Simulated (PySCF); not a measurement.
Gas-phase reaction: i-Si4H10 + SiCl4 ⇌ 2 SiH2Cl2 + 3 SiH2

Computed with PySCF and rigid-rotor harmonic-oscillator thermochemistry at 1 bar. † marks an energy on the PBE0/def2-TZVP geometry and frequencies; other levels use their own. All species are closed-shell singlets.

PBE/def2-TZVP† gives ΔH°(298 K) = 717 kJ.

Q: What do BLYP/def2-TZVP†, r2SCAN/def2-TZVP†, PBE0/def2-TZVP give?

A: BLYP/def2-TZVP†: 604 kJ; r2SCAN/def2-TZVP†: 766 kJ; PBE0/def2-TZVP: 734 kJ. For scale, ΔH°(298 K) is 717 kJ at this level, 675 kJ at ωB97M-V/def2-TZVP†, and runs from 582 to 821 kJ over the 17 levels computed.
